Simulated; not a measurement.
Consider interstitial Rb in Rb2Zn3S4 (Ibam), charge state +1. All values below come from PBE, PAW (plane waves to 420 eV).

72-site cell at the relaxed PBE lattice, the Γ point alone, smearing 0.01 eV, spin-restricted, no finite-size correction. No zero-point or tunnelling terms. The charge state is imposed; whether it is stable for some Fermi level was not computed. Sites that were not tried may lie lower.

One image of a converged migration path:

```xyz
73
Lattice="11.6549 0.0000 0.0000 0.0000 11.2452 0.0000 0.0000 0.0000 13.6925" Properties=species:S:1:pos:R:3 pbc="T T T"
Rb     1.4865     7.0127    -0.0046
Rb     7.3680     7.0057     0.0034
Rb     4.2626     4.3512    -0.0008
Rb    10.0654     4.2824     0.0008
Rb     4.4316     9.8866    -0.0042
Rb    10.2827     9.8711     0.0000
Rb     1.3001     1.3916     0.0026
Rb     7.1672     1.3784     0.0032
Zn    -0.0621     5.5972     3.4453
Zn     5.8385     5.6783     3.3898
Zn    -0.0838     5.5921    10.2460
Zn     5.8175     5.6737    10.3028
Zn     2.8906     8.1398     3.3904
Zn     8.7274     8.1803     3.4347
Zn     2.9016     3.2137    10.3918
Zn     8.6635     3.0840    10.3170
Zn     2.9281     3.2263     3.2868
Zn     8.6874     3.0900     3.3864
Zn     2.8732     8.1359    10.2997
Zn     8.7105     8.1748    10.2586
S      4.5086     4.1913     8.9951
S     10.3049     4.0208     8.8985
S      1.2654     7.0958     4.7449
S      7.1062     7.1495     4.7664
S      1.2457     7.0919     8.9469
S      7.0884     7.1443     8.9285
S      4.5268     4.1975     4.6950
S     10.3347     4.0229     4.7978
S      4.5132     7.1448    11.6319
S     10.3379     7.1350    11.5512
S      1.2129     4.1806     2.0398
S      7.1250     4.2022     2.0412
S      1.1917     4.1701    11.6420
S      7.1022     4.2011    11.6584
S      4.5334     7.1498     2.0610
S     10.3541     7.1385     2.1422
Rb     4.4516     1.4497     6.8471
Rb    11.6833     0.7907     6.8065
Rb     1.7632     9.4046     6.8519
Rb     7.0103     9.7257     6.8489
Rb     1.5517     4.3632     6.8486
Rb     7.1835     4.5363     6.8458
Rb     4.3237     6.9186     6.8411
Rb    10.0957     7.0368     6.8436
Zn     2.9621     0.0178    10.3772
Zn     8.6937    -0.0143    10.3539
Zn     2.9868     0.0206     3.3070
Zn     8.7132    -0.0057     3.3510
Zn    -0.0246     2.5199    10.3074
Zn     5.6940     2.6296    10.4798
Zn    -0.0235     8.7556     3.4493
Zn     5.8227     8.7357     3.3736
Zn    -0.0429     8.7528    10.2410
Zn     5.8070     8.7297    10.3226
Zn    -0.0013     2.5309     3.3746
Zn     5.7201     2.6293     3.2240
S      1.6107     9.7455     2.0915
S      7.4671     9.7159     2.0390
S      4.1053     1.5616    11.7770
S      9.9906     1.5066    11.6283
S      4.1379     1.5648     1.9132
S     10.0074     1.5112     2.0675
S      1.5921     9.7425    11.5970
S      7.4502     9.7048    11.6629
S      1.7883     1.6013     4.5952
S      7.2132     1.4475     4.5084
S      4.1945     9.7615     8.9888
S      9.9809     9.8255     8.9071
S      4.2069     9.7654     4.7060
S     10.0015     9.8244     4.7872
S      1.7568     1.5874     9.0776
S      7.1831     1.4357     9.2063
Rb     8.9114     1.6465     6.8743
```
Cell charge +1.

**Question.** Which atoms (counted from 1) feel the largest forces?

**Answer.** 
```json
[
 {"atom": "73", "element": "Rb", "Fx": "0.03", "Fy": "0.20", "Fz (eV/Å)": "0.01"},
 {"atom": "38", "element": "Rb", "Fx": "0.00", "Fy": "-0.19", "Fz (eV/Å)": "0.01"},
 {"atom": "39", "element": "Rb", "Fx": "0.06", "Fy": "-0.06", "Fz (eV/Å)": "0.00"}
]
```
